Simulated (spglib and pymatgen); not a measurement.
```
LaInAu
1.0
    7.84529     0.00000     0.00000
   -3.92264     6.79422     0.00000
    0.00000     0.00000     4.29587
La In Au
3 3 3
Direct
  0.58575   0.00000   0.50000
  0.41425   0.41425   0.50000
  0.00000   0.58575   0.50000
  0.00000   0.24614   0.00000
  0.24614   0.00000   0.00000
  0.75386   0.75386   0.00000
  0.66667   0.33333   0.00000
  0.33333   0.66667   0.00000
  0.00000   0.00000   0.50000
```

Give the reciprocal lattice vectors (with 2π) and the volume of the Brillouin zone.

rows in 1/Å:
```
0.8009  0.4624  0.0000
0.0000  0.9248  0.0000
0.0000  0.0000  1.4626
```

Zone volume 1.083 Å⁻³.

Reduce the Γ-centred 12×12×10 Monkhorst–Pack mesh by symmetry and time reversal: how many points are left?

114 of 1440.

Coordinates from mp-21438 of the Materials Project (computed, not measured). By spglib and pymatgen, symprec 0.01 Å.
